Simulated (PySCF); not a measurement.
Gas-phase reaction: 3 GeCl₄ + GeF₄ → 4 GeCl₃ + 4 F

Computed with PySCF (xtb for GFN2) and rigid-rotor harmonic-oscillator thermochemistry at 1 bar. † marks an energy on the PBE0/def2-TZVP geometry and frequencies; other levels use their own. 6-31G* has spherical d functions here. Open shells (unrestricted): GeCl₃ (multiplicity 2), F (multiplicity 2, electronic degeneracy 6); the rest are closed-shell singlets. GFN2 has no spin-polarisation term. Spin-orbit splitting is ignored; it lowers the true energy and changes the entropy of F. B3LYP is the form with VWN-RPA correlation. Ge: all electrons, no relativistic terms. GeCl₃: computed as isolated molecules; such fragments, hydroxides, amides, oligomers or adducts are transient or little studied in the gas. The harmonic model lacks anharmonicity and excited electronic states, which grow with temperature; levels with a mode under 35 cm⁻¹ are left out.

ΔH° and ΔS° at 298 K: B3LYP/6-31G* 1892 kJ, 641 J/K; B3LYP/def2-TZVP† 1915 kJ, 636 J/K; BLYP/def2-TZVP† 1899 kJ, 636 J/K; GFN2-xTB 1632 kJ, 618 J/K.

Q: With the heat capacities included, give log10 K (1 bar) at 500, 1600, 1800, 2000, 2500 K from B3LYP/6-31G*, B3LYP/def2-TZVP†, BLYP/def2-TZVP†, GFN2-xTB.

A: 
| T (K) | B3LYP/6-31G* | B3LYP/def2-TZVP† | BLYP/def2-TZVP† | GFN2-xTB |
|---|---|---|---|---|
| 500 | -164.1 | -166.8 | -165.1 | -138.2 |
| 1600 | -28.4 | -29.4 | -28.8 | -21.3 |
| 1800 | -21.6 | -22.5 | -22.0 | -15.4 |
| 2000 | -16.1 | -17.0 | -16.5 | -10.8 |
| 2500 | -6.3 | -7.1 | -6.7 | -2.4 |
